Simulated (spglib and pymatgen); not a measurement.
# LuNi4Au: one structure

A powder of LuNi₄Au is cubic.

Simulated powder pattern, Cu Kα, λ = 1.54184 Å (kinematic, ideal powder, no thermal factors, no anomalous dispersion; the 18 strongest lines at most, above 1 %, up to 2θ = 90°):

```
2θ (°)  I/Imax (%)
------  ----------
22.26           20
36.75           71
43.38          100
45.42           12
52.95          1.4
58.13          5.6
66.18           26
70.77           31
78.16           22
82.49          4.8
89.63           13
```

Question: Assign Miller indices and find the cell.

Answer: With 1/d² = (h² + k² + l²)/a², the values of sin²θ stand in the ratios 3 : 8 : 11 : 12 : 16 : 19 : 24 : 27 : 32 : 35 : 40. Centring F, a = b = c = 6.9176 Å, α = β = γ = 90.00°. Lines: 22.26° (111), 36.75° (220), 43.38° (311), 45.42° (222), 52.95° (400), 58.13° (331), 66.18° (422), 70.77° (511)+(333), 78.16° (440), 82.49° (531), 89.63° (620). The structure behind the pattern has space group F-43m (No. 216); the lines alone need not fix it.

Coordinates from mp-1072381 of the Materials Project (computed, not measured). By spglib and pymatgen, symprec 0.01 Å.
